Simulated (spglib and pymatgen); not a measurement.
Ho$_{3}$In: a form to analyse

```
Ho3In
1.0
    4.80485     0.00000     0.00000
    0.00000     4.80485     0.00000
    0.00000     0.00000     4.80485
Ho In
3 1
Direct
  0.50000   0.00000   0.00000
  0.00000   0.50000   0.00000
  0.00000   0.00000   0.50000
  0.50000   0.50000   0.50000
```

Question: Give the reciprocal lattice vectors (with 2π) and the volume of the Brillouin zone.

Answer: rows in 1/Å:
```
1.3077  0.0000  0.0000
0.0000  1.3077  0.0000
0.0000  0.0000  1.3077
```

Zone volume 2.236 Å⁻³.

Question: Reduce the Γ-centred 8×8×8 Monkhorst–Pack mesh by symmetry and time reversal: how many points are left?

Answer: 35 of 512.

Question: Which high-symmetry points and path would a band plot use?

Answer: This is not unique; one that fits is the path of Hinuma et al. (seekpath, lattice type cP2): Γ–X, X–M, M–Γ, Γ–R, R–X, R–M.

```csv
point,k1,k2,k3
Γ,0.0000,0.0000,0.0000
X,0.0000,0.5000,0.0000
M,0.5000,0.5000,0.0000
R,0.5000,0.5000,0.5000
```

Structure: Materials Project mp-863737, relaxed with DFT. Worked out with spglib and pymatgen to 0.01 Å.
